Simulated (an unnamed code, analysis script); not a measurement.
**MnAu4: spin spirals and exchange**

It takes space group I4/m (No. 87, tetragonal). The conventional cell has a = 6.531 Å, b = 6.531 Å, c = 4.002 Å, α = 90.00°, β = 90.00°, γ = 90.00°. Nearest to Mn lie 12 Au at 2.86 to 2.93 Å. Au has 9 Au at 2.85 to 2.98 Å and 3 Mn at 2.86 to 2.93 Å nearest. Farther neighbours are not listed.

```xyz
5
Lattice="-3.2653 3.2653 2.0011 3.2653 -3.2653 2.0011 3.2653 3.2653 -2.0011" Properties=species:S:1:pos:R:3 pbc="T T T"
Mn    0.0000    0.0000    0.0000
Au    1.9290    0.6631    2.0011
Au   -0.6631    1.9290    2.0011
Au    3.9284    1.3362    0.0000
Au    1.3362    2.6021    0.0000
```

```yaml
method: PBE, PAW set soft_1; spin spirals by the generalised Bloch theorem, no spin–orbit coupling (and 2 further levels or steps)
program: the unnamed code and analysis script 1
settings_of_one_run: cutoff 420 eV, 12×12×12 k-mesh, Fermi-Dirac occupations, smearing width 0.05 eV, cone angle 90 °, wavevectors 9, starting moments 4.01 0 0 0 0 μB
notes: No spin model is given, since a fit of a few shells misses single points by over 4 % of their range. In doubt: the program’s search for lower states was switched off, so a lower magnetic state than those reached may exist.
highest_frozen_magnon_on_the_path: 91.6 meV
lowest_point_of_the_path: q = 0
highest_point: 94.7 meV a magnetic atom
```

No spiral that was run lies below the ferromagnetic state at q = 0, and winding the moments costs up to 94.7 meV a magnetic atom. The moments change by at most 2 % from their size at q = 0, so they are nearly rigid.

Measured cost of this study's runs, whether or not they are used above (unnamed code, MnAu4, 5 atoms, cutoff 420 eV), on shared hosts:

| run | level | k-mesh | hardware | runs | wall time |
| --- | --- | --- | --- | --- | --- |
| SCF | PBE, spin-polarised | 8×8×8 | 2 threads of Arm Neoverse V2 | 1 | 36 s |
| SCF, from a saved state | PBE, spin-polarised | 11×11×11 | 4 threads of Arm Neoverse V2 | 1 | 18 s |
| SCF, from a saved state | PBE, spin spiral | 12×12×12 | 2 threads of Arm Neoverse V2 | 9 | 4.6 to 13 min each |

Each time is that of one step. Some steps read the files of earlier runs, which need not all be listed here.

[Logs and program files are shortened in this print: banners, set-up blocks, solver, clock and traceback lines can be left out without a mark of their own.]

[Logs are printed without paths, hosts, clocks, repeated set-up lines and the standing remarks that a program may print on its own settings, such as how far it seeks lower states.]

[Hosts, paths, dates, database ids (printed as entryN), source tags and the programs' standing remarks are cut or masked in the printed files.]
